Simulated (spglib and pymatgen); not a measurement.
## Yb(AlGa)$_{2}$: a form to analyse

A powder of Yb(AlGa)2 is tetragonal.

Simulated powder pattern, Ag Kα, λ = 0.560885 Å (kinematic, ideal powder, no thermal factors, no anomalous dispersion; the 18 strongest lines at most, above 1 %, up to 2θ = 30°):

```csv
2θ (°),I/Imax (%)
5.88,35
8.11,13
10.70,69
11.63,100
12.22,88
15.15,56
16.26,14
16.59,61
19.14,54
21.49,21
22.54,50
24.06,15
24.50,13
24.79,25
26.06,9.6
27.27,13
28.24,15
28.93,15
```

Index the lines and give the lattice centring and cell parameters.

Centring I, a = b = 4.2551 Å, c = 10.9283 Å, α = β = γ = 90.00°. Lines: 5.88° (002), 8.11° (101), 10.70° (110), 11.63° (103), 12.22° (112), 15.15° (200), 16.26° (202), 16.59° (105), 19.14° (213), 21.49° (220), 22.54° (215), 24.06° (310), 24.50° (303), 24.79° (312), 26.06° (118), 27.27° (305), 28.24° (208), 28.93° (323). The structure behind the pattern has space group I4/mmm (No. 139); the lines alone need not fix it.

Coordinates from mp-573498 of the Materials Project (computed, not measured). Analysis: spglib and pymatgen, 0.01 Å.
